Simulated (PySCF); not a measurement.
Gas-phase reaction: InHCl2 + 2 Cl = InCl3 + HCl

Energies from PySCF (xtb for GFN2), thermal terms from the rigid-rotor harmonic-oscillator model, ideal gas at 1 bar. † marks an energy on the PBE0/def2-TZVP geometry and frequencies; other levels use their own. MP2 and CCSD(T) freeze the core. Open shells (unrestricted): Cl (multiplicity 2); the rest are closed-shell singlets. GFN2 has no spin-polarisation term. Spin-orbit splitting is ignored; it lowers the true energy and changes the entropy of Cl. In: scalar-relativistic def2 core potential, no spin-orbit coupling. InHCl2: computed as isolated molecules; such fragments, hydroxides, amides, oligomers or adducts are transient or little studied in the gas. MP2 isn't extrapolated to the basis-set limit. CCSD(T) isn't extrapolated to the basis-set limit.

```json
[
 {"level": "CCSD(T)/def2-SVP†", "ΔH°(298 K), kJ": "?"},
 {"level": "GFN2-xTB", "ΔH°(298 K), kJ": "?"},
 {"level": "MP2/def2-SVP†", "ΔH°(298 K), kJ": "-488"},
 {"level": "r2SCAN/def2-TZVP†", "ΔH°(298 K), kJ": "-510"},
 {"level": "LDA/def2-TZVP†", "ΔH°(298 K), kJ": "-587"},
 {"level": "ωB97M-V/def2-TZVP†", "ΔH°(298 K), kJ": "?"}
]
```

Task: Complete the blanks.

Result: 
- CCSD(T)/def2-SVP†, ΔH°(298 K), kJ: -465
- GFN2-xTB, ΔH°(298 K), kJ: -494
- ωB97M-V/def2-TZVP†, ΔH°(298 K), kJ: -511
